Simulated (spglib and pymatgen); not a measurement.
## Ba$_{3}$Sr(ClF)$_{4}$ in P4mm

```cif
data_Ba3Cl4F4Sr
_chemical_formula_sum 'Ba3 Sr1 Cl4 F4'
_space_group_name_H-M_alt 'P4mm'
_space_group_IT_number 99
_space_group_name_Hall 'P 4 -2'
_cell_length_a 4.38845
_cell_length_b 4.38845
_cell_length_c 14.57333
_cell_angle_alpha 90.000
_cell_angle_beta 90.000
_cell_angle_gamma 90.000
loop_
_atom_site_label
_atom_site_type_symbol
_atom_site_symmetry_multiplicity
_atom_site_Wyckoff_symbol
_atom_site_fract_x
_atom_site_fract_y
_atom_site_fract_z
_atom_site_occupancy
Ba1 Ba 1 b 0.50000 0.50000 0.89640 1
Ba2 Ba 1 a 0.00000 0.00000 0.10790 1
Ba3 Ba 1 a 0.00000 0.00000 0.59800 1
Sr1 Sr 1 b 0.50000 0.50000 0.40080 1
Cl1 Cl 1 b 0.50000 0.50000 0.18620 1
Cl2 Cl 1 b 0.50000 0.50000 0.67240 1
Cl3 Cl 1 a 0.00000 0.00000 0.32860 1
Cl4 Cl 1 a 0.00000 0.00000 0.82020 1
F1 F 2 c 0.00000 0.50000 0.00180 1
F2 F 2 c 0.00000 0.50000 0.49290 1
```

Question: What layers does a cut along (100) meet, and what is the surface unit cell?

Answer: Surface mesh 4.388 Å × 14.573 Å, angle 90.0°, area 63.95 Å². The stacking repeats (up to a lateral shift) every 4.388 Å. Layers (atoms within 0.1 Å grouped), per mesh:

```
layer  height (Å)         atoms  gap to next (Å)
-----  ----------  ------------  ---------------
1            0.00  Ba Cl2 F2 Sr             2.19
2            2.19    Ba2 Cl2 F2             2.19
```

Coordinates from mp-1228025 of the Materials Project (computed, not measured). By spglib and pymatgen, symprec 0.01 Å.
